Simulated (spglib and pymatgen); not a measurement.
**Gd(CoB)₄ structure problem**

Space group P4₂/nmc, origin choice 1 (No. 137); a = b = 5.0162 Å, c = 6.9986 Å, α = β = γ = 90.00°

| atom | site | symmetry | x | y | z |
|---|---|---|---|---|---|
| Gd | 2a | -4m2 | 0.0000 | 0.0000 | 0.0000 |
| Co | 8g | .m. | 0.0000 | 0.2457 | 0.3629 |
| B | 8g | .m. | 0.3255 | 0.0000 | 0.3419 |

**Question.** List the strongest reflections for Ag Kα radiation (λ = 0.560885 Å).

**Answer.** Simulated powder pattern, Ag Kα, λ = 0.560885 Å (kinematic, ideal powder, no thermal factors, no anomalous dispersion; the 30 strongest lines at most, above 1 %, up to 2θ = 30°):

| 2θ (°) | d (Å) | I/Imax (%) | hkl |
|---|---|---|---|
| 7.89 | 4.077 | 17 | (101) |
| 9.07 | 3.547 | 32 | (110) |
| 9.19 | 3.499 | 7.6 | (002) |
| 11.22 | 2.870 | 18 | (102) |
| 12.84 | 2.508 | 17 | (200) |
| 12.93 | 2.491 | 33 | (112) |
| 13.64 | 2.361 | 31 | (201) |
| 15.09 | 2.136 | 100 | (211) |
| 15.24 | 2.115 | 61 | (103) |
| 15.81 | 2.039 | 18 | (202) |
| 17.08 | 1.889 | 18 | (212) |
| 18.90 | 1.708 | 7.0 | (203) |
| 20.37 | 1.586 | 9.0 | (310) |
| 20.42 | 1.582 | 14 | (222) |
| 20.59 | 1.569 | 8.9 | (114) |
| 21.43 | 1.509 | 5.1 | (302) |
| 22.39 | 1.445 | 13 | (312) |
| 22.54 | 1.435 | 6.3 | (204) |
| 23.72 | 1.365 | 26 | (321) |
| 23.82 | 1.359 | 17 | (303) |
| 24.01 | 1.348 | 9.1 | (105) |
| 25.06 | 1.293 | 2.9 | (322) |
| 25.84 | 1.254 | 14 | (400) |
| 26.02 | 1.246 | 26 | (224) |
| 26.53 | 1.222 | 5.8 | (205) |
| 27.32 | 1.188 | 4.1 | (215) |
| 27.61 | 1.175 | 7.2 | (314) |
| 27.82 | 1.166 | 2.8 | (006) |
| 28.25 | 1.149 | 3.0 | (412) |
| 29.34 | 1.108 | 6.4 | (421) |

Coordinates from mp-1181496 of the Materials Project (computed, not measured). By spglib and pymatgen, symprec 0.01 Å.
